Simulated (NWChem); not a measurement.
Two isomers of C3H5FO, each optimised at PBE0/def2-SVP with NWChem. Flexible species stand in one conformer each, which need not be the lowest. 

A: FC1COC1
B: O(C)/C=C/F

Question: Which is lower in energy, by how much, and how do their other properties compare?

Answer: A is lower by 4.3 kcal/mol in electronic energy; with zero-point energies, B − A = 2.8 kcal/mol.
|  | A | B |
|---|---|---|
| highest occupied level (eV) | -7.45 | -6.41 |
| orbital gap (eV) | 9.25 | 7.32 |
| dipole (D) | 1.27 | 2.09 |
| highest harmonic frequency (cm⁻¹) | 3121 | 3239 |
| zero-point energy (kcal/mol) | 50.1 | 48.6 |
